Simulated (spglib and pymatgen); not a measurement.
Space group Cmcm (No. 63); a = 3.3030 Å, b = 11.3244 Å, c = 8.8386 Å, α = β = γ = 90.00°

```csv
atom,site,symmetry,x,y,z
Hf,8f,m..,0.0000,0.6282,0.0420
Hf,4c,m2m,0.0000,0.0432,0.7500
Al,4c,m2m,0.0000,0.2529,0.2500
N,4a,2/m..,0.0000,0.0000,0.0000
```

All Hf atoms are moved by 0.15 Å along [100], the rest is kept.

What space group results, and how do the sites split?

Orthorhombic, point group mm2 (order 4, from 8), Pearson symbol oS20. Sites in one of the equivalent settings:

Space group Ama2 (No. 40); a = 8.8386 Å, b = 11.3244 Å, c = 3.3030 Å, α = 90.00°, β = 90.00°, γ = 90.00°

```csv
atom,site,symmetry,x,y,z
Hf,8c,1,0.0420,0.3718,0.0454
Hf,4b,m..,0.2500,0.0432,0.0454
Al,4b,m..,0.2500,0.2471,0.5000
N,4a,..2,0.0000,0.0000,0.0000
```

The structure is the DFT-relaxed one (GGA, GGA+U or r2SCAN) of Materials Project entry mp-1079110. Analysis: spglib and pymatgen, 0.01 Å.
